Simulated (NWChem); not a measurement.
```csv
,SMILES,formula,geometry optimised at
A,CC(F)(F)[SiH2]Cl,C2H5ClF2Si,PBE0/def2-SVP
B,F[Si](F)(S)S,SiH2S2F2,PBE0/def2-SVP
C,FC(F)C[SiH2]Cl,C2H5ClF2Si,PBE0/def2-SVP
D,Cl[SiH]1OC=CO1,C2H3ClO2Si,PBE0/def2-SVP
```

Task: Rank by solvation free energy in water, lowest first, as NWChem gives it at PBE0/def2-SVP with SMD on gas-phase geometries. Flexible species stand in one conformer each, which need not be the lowest.

Result: B (-2.4 kcal/mol), D (-1.4 kcal/mol), C (-0.7 kcal/mol), A (0.6 kcal/mol)
